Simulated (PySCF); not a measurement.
Gas-phase reaction: InF + 4 F₂ + 3 CH₂CHF ⇌ In(CH₃)₃ + 3 CF₄

Method: PySCF energies plus ideal-gas RRHO corrections (1 bar). † marks an energy on the PBE0/def2-TZVP geometry and frequencies; other levels use their own. CCSD(T) freezes the core. All species are closed-shell singlets. B3LYP is the form with VWN-RPA correlation. In: scalar-relativistic def2 core potential, no spin-orbit coupling. CCSD(T) isn't extrapolated to the basis-set limit.

| level | ΔH°(298 K), kJ |
|---|---|
| B3LYP/def2-TZVP† | ___ |
| BLYP/def2-TZVP† | -1817 |
| CCSD(T)/def2-SVP† | ___ |
| HF/def2-TZVP† | ___ |
| PBE/def2-SVP | -2117 |
| PBE0/def2-SVP† | ___ |
| PBE0/def2-TZVP | -2143 |
| r2SCAN/def2-TZVP† | -2132 |
| LDA/def2-TZVP† | -2280 |
| ωB97X-V/def2-TZVP† | -2148 |

Problem. Some entries are withheld; supply them.

Solution. 
- B3LYP/def2-TZVP†, ΔH°(298 K), kJ: -1988
- CCSD(T)/def2-SVP†, ΔH°(298 K), kJ: -2162
- HF/def2-TZVP†, ΔH°(298 K), kJ: -2289
- PBE0/def2-SVP†, ΔH°(298 K), kJ: -2272
